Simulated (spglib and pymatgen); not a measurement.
**Ti6Sn5 in P6₃/mmc**

Space group P6₃/mmc (No. 194); a = 9.280 Å, b = 9.280 Å, c = 5.691 Å, α = 90.00°, β = 90.00°, γ = 120.00°

```tsv
atom	site	symmetry	x	y	z
Ti	6h	mm2	0.1562	0.3124	0.2500
Ti	6g	.2/m.	0.5000	0.5000	0.5000
Sn	6h	mm2	0.4093	0.2047	0.2500
Sn	2c	-6m2	0.3333	0.6667	0.2500
Sn	2a	-3m.	0.0000	0.0000	0.0000
```

All Ti atoms are moved by 0.15 Å along [111], the rest is kept.

What space group results, and how do the sites split?

Monoclinic, point group m (order 2, from 24), Pearson symbol mS44. Sites in one of the equivalent settings:

Space group Cc (No. 9); a = 9.2805 Å, b = 16.0743 Å, c = 5.6912 Å, α = 90.00°, β = 90.00°, γ = 90.00°

| atom | site | symmetry | x | y | z |
|---|---|---|---|---|---|
| Ti | 4a | 1 | 0.2795 | 0.5781 | 0.2638 |
| Ti | 4a | 1 | 0.2481 | 0.0781 | 0.2638 |
| Ti | 4a | 1 | 0.0138 | 0.1562 | 0.7638 |
| Ti | 4a | 1 | 0.2638 | 0.2500 | 0.0138 |
| Ti | 4a | 1 | 0.0138 | 0.5000 | 0.0138 |
| Ti | 4a | 1 | 0.2638 | 0.2500 | 0.5138 |
| Sn | 4a | 1 | 0.3070 | 0.1023 | 0.7500 |
| Sn | 4a | 1 | 0.1930 | 0.3977 | 0.2500 |
| Sn | 4a | 1 | 0.0000 | 0.2047 | 0.2500 |
| Sn | 4a | 1 | 0.0000 | 0.6667 | 0.2500 |
| Sn | 4a | 1 | 0.0000 | 0.0000 | 0.0000 |

The structure is the DFT-relaxed one (GGA, GGA+U or r2SCAN) of Materials Project entry mp-20382. (spglib and pymatgen; tolerance 0.01 Å.)
